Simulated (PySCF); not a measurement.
H₂I₂Si (SMILES I[SiH2]I), singlet, geometry from GFN2-xTB (core potentials on I); CAMB3LYP/def2-SVPD (PySCF).

PySCF was given this input:
```python
from pyscf import gto, scf, dft

mol = gto.M(
    atom='''
Si    0.00263397   -1.21615354    0.04590132
I     2.00783398    0.20206692   -0.01564962
I    -2.00869176    0.19398498    0.00070142
H     0.00918848   -1.93604203    1.30014916
H    -0.00060186   -2.02855865   -1.15051312
''',
    basis='def2-svpd',
    ecp={'I': 'def2-svpd'},
    verbose=4,
)

mf = dft.RKS(mol)
mf.xc = 'camb3lyp'
mf.grids.atom_grid = (99, 590)
mf.grids.prune = None
mf.kernel()
```

Predict the main parts of the log of this PySCF run.


```
PySCF version 2.14.0

[INPUT] verbose = 4
[INPUT] num. atoms = 5
[INPUT] num. electrons = 66
[INPUT] charge = 0
[INPUT] spin (= nelec alpha-beta = 2S) = 0
[INPUT] symmetry False subgroup None
[INPUT] Mole.unit = angstrom
[INPUT] Symbol           X                Y                Z      unit          X                Y                Z       unit  Magmom
[INPUT]  1 Si     0.002633970000  -1.216153540000   0.045901320000 AA    0.004977481920  -2.298197116020   0.086740923556 Bohr   0.0
[INPUT]  2 I      2.007833980000   0.202066920000  -0.015649620000 AA    3.794256325795   0.381851137634  -0.029573495754 Bohr   0.0
[INPUT]  3 I     -2.008691760000   0.193984980000   0.000701420000 AA   -3.795877295071   0.366578484479   0.001325491698 Bohr   0.0
[INPUT]  4 H      0.009188480000  -1.936042030000   1.300149160000 AA    0.017363710701  -3.658589202347   2.456925833483 Bohr   0.0
[INPUT]  5 H     -0.000601860000  -2.028558650000  -1.150513120000 AA   -0.001137350565  -3.833420276117  -2.174154699519 Bohr   0.0

nuclear repulsion = 260.06869287383
number of shells = 44
number of NR pGTOs = 202
number of NR cGTOs = 110
basis = def2-svpd
ecp = {'I': 'def2-svpd'}

******** <class 'pyscf.dft.rks.RKS'> ********
method = RKS
initial guess = minao
damping factor = 0
level_shift factor = 0
DIIS = <class 'pyscf.scf.diis.CDIIS'>
diis_start_cycle = 1
diis_space = 8
diis_damp = 0
SCF conv_tol = 1e-09
SCF conv_tol_grad = None
SCF max_cycles = 50
direct_scf = True
direct_scf_tol = 1e-13
XC library pyscf.dft.libxc version 7.1.2
    S. Lehtola, C. Steigemann, M. J. T. Oliveira, and M. A. L. Marques,  SoftwareX 7, 1–5 (2018)
XC functionals = camb3lyp
    T. Yanai, D. P. Tew, and N. C. Handy,  Chem. Phys. Lett. 393, 51 (2004)
radial grids:
    Treutler-Ahlrichs [JCP 102, 346 (1995); DOI:10.1063/1.469408] (M4) radial grids

becke partition: Becke, JCP 88, 2547 (1988); DOI:10.1063/1.454033
pruning grids: None
grids dens level: 3
symmetrized grids: False
atomic radii adjust function: <function treutler_atomic_radii_adjust>
User specified grid scheme (99, 590)
small_rho_cutoff = 0
Set gradient conv threshold to 3.16228e-05
Initial guess from minao.
tot grids = 292056
init E= -822.688038276837
  HOMO = -1.02076204487181  LUMO = -0.915077580906512  gap/eV = 2.87582
cycle= 1 E= -883.136618510672  delta_E= -60.4  |g|= 4.03  |ddm|= 13.5
  HOMO = -0.0398340529211066  LUMO = -0.038761171653008  gap/eV = 0.02919
cycle= 2 E= -880.41363527619  delta_E= 2.72  |g|= 4.12  |ddm|= 17.9
  HOMO = -0.179355896159343  LUMO = -0.0363777902836698  gap/eV = 3.89063
cycle= 3 E= -885.517331292437  delta_E= -5.1  |g|= 1.06  |ddm|= 14.5
  HOMO = -0.309239211352236  LUMO = -0.0838286052589934  gap/eV = 6.13374
cycle= 4 E= -886.022303874017  delta_E= -0.505  |g|= 0.387  |ddm|= 2.55
  HOMO = -0.305495259061148  LUMO = -0.0144547019128378  gap/eV = 7.91962
cycle= 5 E= -886.076246342868  delta_E= -0.0539  |g|= 0.113  |ddm|= 0.768
  HOMO = -0.326219078948015  LUMO = -0.0257123247602737  gap/eV = 8.17721
cycle= 6 E= -886.080735991764  delta_E= -0.00449  |g|= 0.0255  |ddm|= 0.186
  HOMO = -0.325760026038834  LUMO = -0.02291772695904  gap/eV = 8.24076
cycle= 7 E= -886.081021095362  delta_E= -0.000285  |g|= 0.00754  |ddm|= 0.059
  HOMO = -0.325424835132532  LUMO = -0.0229517795084313  gap/eV = 8.23071
cycle= 8 E= -886.081048019345  delta_E= -2.69e-05  |g|= 0.000895  |ddm|= 0.0153
  HOMO = -0.325344515134494  LUMO = -0.0229932738480068  gap/eV = 8.22740
cycle= 9 E= -886.081048730606  delta_E= -7.11e-07  |g|= 0.000131  |ddm|= 0.00298
  HOMO = -0.325364857128974  LUMO = -0.0229987470887165  gap/eV = 8.22780
cycle= 10 E= -886.081048757509  delta_E= -2.69e-08  |g|= 1.89e-05  |ddm|= 0.000725
  HOMO = -0.325363803784882  LUMO = -0.0229956633254204  gap/eV = 8.22786
cycle= 11 E= -886.081048757999  delta_E= -4.9e-10  |g|= 3.71e-06  |ddm|= 0.000117
  HOMO = -0.325364772109769  LUMO = -0.0229961845559671  gap/eV = 8.22787
Extra cycle  E= -886.081048758012  delta_E= -1.36e-11  |g|= 1.76e-06  |ddm|= 1.37e-05
converged SCF energy = -886.081048758012
```
